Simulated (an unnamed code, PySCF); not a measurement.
Stretching the C2–H5 bond in CHF3 (SMILES FC(F)F) (multiplicity 1 held, fragments rigid). Energies count from the point at 1.090 Å.
Geometry at that point (charge 0, multiplicity 1):
```xyz
5

F      1.1139    -0.5853    -0.1025
C      0.0064     0.0274     0.3383
F     -1.0586    -0.6859    -0.0532
F     -0.0626     1.2401    -0.2281
H      0.0270     0.1155     1.4248
```

| level | energy at R = 3.489 Å (kcal/mol) | cost |
|---|---|---|
| R-HF/3-21G | 212.15 | - |
| U-PBE/cc-pVTZ | 107.53 | - |
| R-BP86/6-31G* | 133.75 | - |
| U-r2SCAN/cc-pVTZ | 107.90 | - |
| R-B3LYP/cc-pVTZ | 150.41 | ×1 |
| U-B3LYP/cc-pVTZ | 111.32 | - |
| R-wB97X-V/cc-pVTZ | 174.40 | ×3 |
| R-MP2/6-31G* | 134.36 | - |
| R-SCS-MP2/cc-pVTZ | 134.67 | - |
| U-SCS-MP2/cc-pVTZ | 115.70 | - |
| U-CCSD/cc-pVTZ | 114.37 | - |
| CASSCF(2,2)/cc-pVTZ | 104.89 | - |
| FIC-NEVPT4(SD) on CASSCF(2,2)/cc-pVTZ | 114.01 | - |
| FIC-MRCISD+Q on CASSCF(2,2)/cc-pVTZ | 114.51 | - |

The rows run from 104.89 (CASSCF(2,2)/cc-pVTZ) to 212.15 kcal/mol (R-HF/3-21G).

Restricted levels (R-, RO-) in cc, def2 and unpolarised 6-31G sets keep to the state of the molecule at rest. U- levels take the lowest unrestricted solution at each point, which mixes spins at long bonds. Active spaces are followed from a long bond inwards. Curves can end on different states.

Frozen-core correlation. Rows in 3-21G, 6-31G* carry no dispersion term and start afresh at each structure (6-31G* with six Cartesian d functions). MP2/6-31G* freezes PySCF's default core.

Doubts at one or more of the structures used: a restricted determinant that unrestricted orbitals would lower (R-HF/3-21G, R-BP86/6-31G*, R-B3LYP/cc-pVTZ, R-wB97X-V/cc-pVTZ, R-MP2/6-31G*, R-SCS-MP2/cc-pVTZ); a spin-contaminated determinant (U-PBE/cc-pVTZ, U-r2SCAN/cc-pVTZ, U-B3LYP/cc-pVTZ, U-SCS-MP2/cc-pVTZ, U-CCSD/cc-pVTZ).

Programs: the unnamed code with Gaussian orbitals; PySCF for 3-21G rows, 6-31G* rows. Values without a source in brackets are computed.

Costs are rough ratios of core time to R-PBE/cc-pVTZ (about 1.5 s over the structures, on one shared machine); a dash marks a level with no comparable run of its own.
